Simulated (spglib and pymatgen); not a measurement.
```
CELL_PARAMETERS angstrom
      1.40528    -4.59139     0.00000
      1.40528     4.59139     0.00000
      0.00000     0.00000     6.84214
ATOMIC_POSITIONS crystal
  Cr 0.59917 0.40083 0.25000
  Cr 0.40083 0.59917 0.75000
  Cr 0.85687 0.14313 0.42950
  Cr 0.14313 0.85687 0.57050
  Cr 0.14313 0.85687 0.92950
  Cr 0.85687 0.14313 0.07050
  C  0.24417 0.75583 0.25000
  C  0.75583 0.24417 0.75000
  C  0.50000 0.50000 0.50000
  C  0.50000 0.50000 0.00000
```

Problem. Compute the reciprocal basis b1, b2, b3 (a_i·b_j = 2π δ_ij).

Solution. rows in 1/Å:
```
 2.2356  -0.6842   0.0000
 2.2356   0.6842   0.0000
 0.0000   0.0000   0.9183
```

Zone volume 2.809 Å⁻³.

Problem. How many irreducible k-points remain of a Γ-centred 16×16×8 mesh, with time reversal?

Solution. 365 of 2048.

The structure is the DFT-relaxed one (GGA, GGA+U or r2SCAN) of Materials Project entry mp-570112. Analysis: spglib and pymatgen, 0.01 Å.
